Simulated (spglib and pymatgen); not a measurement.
```cif
data_Cr2O12Tb2Te2
_chemical_formula_sum 'Tb2 Cr2 Te2 O12'
_space_group_name_H-M_alt 'P-31c'
_space_group_IT_number 163
_space_group_name_Hall '-P 3 2c'
_cell_length_a 5.19660
_cell_length_b 5.19660
_cell_length_c 9.84851
_cell_angle_alpha 90.000
_cell_angle_beta 90.000
_cell_angle_gamma 120.000
loop_
_atom_site_label
_atom_site_type_symbol
_atom_site_symmetry_multiplicity
_atom_site_Wyckoff_symbol
_atom_site_fract_x
_atom_site_fract_y
_atom_site_fract_z
_atom_site_occupancy
Tb1 Tb 2 b 0.00000 0.00000 0.00000 1
Cr1 Cr 2 c 0.33333 0.66667 0.25000 1
Te1 Te 2 d 0.66667 0.33333 0.25000 1
O1 O 12 i 0.36614 0.01004 0.36021 1
```

How many optical modes are there at Γ, of which symmetry, and which show in IR and Raman spectra?

Point group -3m, 18 atoms in the primitive cell, 54 modes. Γ = 3A1g + 5A2g + 8Eg + 4A1u + 6A2u + 10Eu. Acoustic: A2u + Eu. IR active: 5A2u + 9Eu. Raman active: 3A1g + 8Eg. Silent: 5A2g + 4A1u. (Labels as in phonopy's character tables, standard setting.)

Structure: Materials Project mp-1105332, relaxed with DFT. Analysis: spglib and pymatgen, 0.01 Å.
